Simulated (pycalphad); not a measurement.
An equivalent pycalphad script:

```python
from pycalphad import Database, equilibrium, calculate, variables as v
import numpy as np
db = Database('COST507.tdb')
comps = ['AL', 'TA', 'VA']
phases = ['AL3M_D022', 'AL3TA2_H', 'AL3TA2_L', 'BCC_A2', 'FCC_A1', 'LIQUID', 'SIGMA']
eq = equilibrium(db, comps, phases, {v.X('TA'): 0.0044, v.T: np.arange(1850, 499, -40), v.P: 101325, v.N: 1}, output=['HM', 'SM'])
```

Source of the numbers: pycalphad with the COST 507 light-alloy database (1999); pressure 1 atm. These are 1990s assessments: newer ones move some temperatures and phases. Amounts are mole fractions of atoms. Kinetics are ignored, which matters at the lower temperatures.

Results at three of the temperatures:

```
T = 1250.00 K, P = 101325 Pa, N = 1 mol of atoms
G = -62476 J/mol, H = 38367 J/mol, S = 80.67 J/(mol K)  (SER reference)
chemical potentials (J/mol): Al -62024, Ta -164794
phase             fraction      x(Al)      x(Ta)
LIQUID              0.9917     0.9977     0.0023
AL3M_D022           0.0083     0.7500     0.2500
```

```
T = 1050.00 K, P = 101325 Pa, N = 1 mol of atoms
G = -46901 J/mol, H = 31806 J/mol, S = 74.96 J/(mol K)  (SER reference)
chemical potentials (J/mol): Al -46398, Ta -160752
phase             fraction      x(Al)      x(Ta)
LIQUID              0.9837     0.9997   0.000329
AL3M_D022           0.0163     0.7500     0.2500
```

```
T = 970.00 K, P = 101325 Pa, N = 1 mol of atoms
G = -41004 J/mol, H = 29245 J/mol, S = 72.42 J/(mol K)  (SER reference)
chemical potentials (J/mol): Al -40481, Ta -159424
phase             fraction      x(Al)      x(Ta)
LIQUID              0.9829     0.9999    0.00012
AL3M_D022           0.0171     0.7500     0.2500
```

Changes of the phase set, refined by bisection:

| T (K) | phases above | phases below |
|---|---|---|
| 1329.2 | liquid | AL3M_D022 + liquid |
| 934.0 | AL3M_D022 + liquid | AL3M_D022 + fcc |

Database names, with the compositions (at.%) that they take in these runs: AL3M_D022: Al 75 Ta 25.
